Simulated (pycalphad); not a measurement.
An equivalent pycalphad script:

```python
from pycalphad import Database, equilibrium, calculate, variables as v
import numpy as np
db = Database('COST507.tdb')
comps = ['MG', 'AL', 'CU', 'VA']
phases = ['ALCU_DELTA', 'ALCU_EPSILON', 'ALCU_ETA', 'ALCU_PRIME', 'ALCU_THETA', 'ALCU_ZETA', 'ALMG_BETA', 'ALMG_EPS', 'ALMG_GAMMA', 'BCC_A2', 'CUMG2', 'FCC_A1', 'GAMMA_D83', 'GAMMA_H', 'HCP_A3', 'LAVES_C15', 'LAVES_C36', 'LIQUID', 'QPHASE', 'SPHASE', 'TAU', 'VPHASE']
eq = equilibrium(db, comps, phases, {v.X('AL'): 0.0546, v.X('CU'): 0.1281, v.T: np.arange(1050, 349, -25), v.P: 101325, v.N: 1}, output=['HM', 'SM'])
```

Source of the numbers: pycalphad with the COST 507 light-alloy database (1999); pressure 1 atm. The database dates from 1999; later assessments differ in places, in temperatures and in the compounds included. Amounts are mole fractions of atoms. Kinetics are ignored, which matters at the lower temperatures.

Results at three of the temperatures:

```
T = 975.00 K, P = 101325 Pa, N = 1 mol of atoms
G = -52498 J/mol, H = 24215 J/mol, S = 78.68 J/(mol K)  (SER reference)
chemical potentials (J/mol): Mg -46755, Al -70990, Cu -81263
phase             fraction      x(Mg)      x(Al)      x(Cu)
LIQUID              1.0000     0.8173     0.0546     0.1281
```

```
T = 600.00 K, P = 101325 Pa, N = 1 mol of atoms
G = -27889 J/mol, H = 3219 J/mol, S = 51.85 J/(mol K)  (SER reference)
chemical potentials (J/mol): Mg -22660, Al -53427, Cu -50366
phase             fraction      x(Mg)      x(Al)      x(Cu)
HCP_A3              0.7201     0.9997   0.000227   5.51e-05
LAVES_C15           0.2683     0.3342     0.2029     0.4629
CUMG2               0.0116     0.6667       none     0.3333
```

```
T = 475.00 K, P = 101325 Pa, N = 1 mol of atoms
G = -21798 J/mol, H = -225 J/mol, S = 45.42 J/(mol K)  (SER reference)
chemical potentials (J/mol): Mg -16654, Al -45332, Cu -44590
phase             fraction      x(Mg)      x(Al)      x(Cu)
HCP_A3              0.7103     0.9999   4.64e-05    3.6e-06
LAVES_C15           0.2584     0.3335     0.2112     0.4554
CUMG2               0.0312     0.6667       none     0.3333
```

Changes of the phase set, refined by bisection:

```
T (K)                 phases above                 phases below
-----  ---------------------------  ---------------------------
811.3                       LIQUID           LAVES_C15 + LIQUID
797.2           LAVES_C15 + LIQUID  HCP_A3 + LAVES_C15 + LIQUID
759.7  HCP_A3 + LAVES_C15 + LIQUID           HCP_A3 + LAVES_C15
670.6           HCP_A3 + LAVES_C15   CUMG2 + HCP_A3 + LAVES_C15
```

Database names, with the compositions (at.%) that they take in these runs: LAVES_C15: Cu 42-47 Mg 33 Al 20-24; CUMG2: Mg 67 Cu 33. HCP_A3 is hcp. An entry "none" or "no" means that the model of the phase leaves that element out.
